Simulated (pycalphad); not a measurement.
CALPHAD calculation (pycalphad, COST 507 light-alloy database (1999)), 1 atm. The database dates from 1999; later assessments differ in places, in temperatures and in the compounds included. The system is extrapolated from its subsystems; higher-order compounds may be missing. Phase fractions are per mole of atoms.

### Question
Give the equilibrium state of Mg-0.7956Zn-1.708Cr (wt.%) at 1010 K.

### Answer
liquid, fraction 0.992, with 0.81 Zn, <0.01 Cr wt.%; bcc, fraction 0.008, with <0.01 Zn, >99.99 Cr wt.%.

### Question
Give the equilibrium state of Mg-0.7956Zn-1.708Cr (wt.%) at 770 K.

### Answer
```
T = 770.00 K, P = 101325 Pa, N = 1 mol of atoms
G = -32070 J/mol, H = 12971 J/mol, S = 58.50 J/(mol K)  (SER reference)
chemical potentials (J/mol): Mg -32010, Zn -71850, Cr -24676
phase             fraction      x(Mg)      x(Zn)      x(Cr)
HCP_A3              0.9919     0.9969     0.0030   3.32e-05
BCC_A2              0.0081   5.25e-05   3.35e-07     0.9999
```

BCC_A2 is bcc; HCP_A3 is hcp.
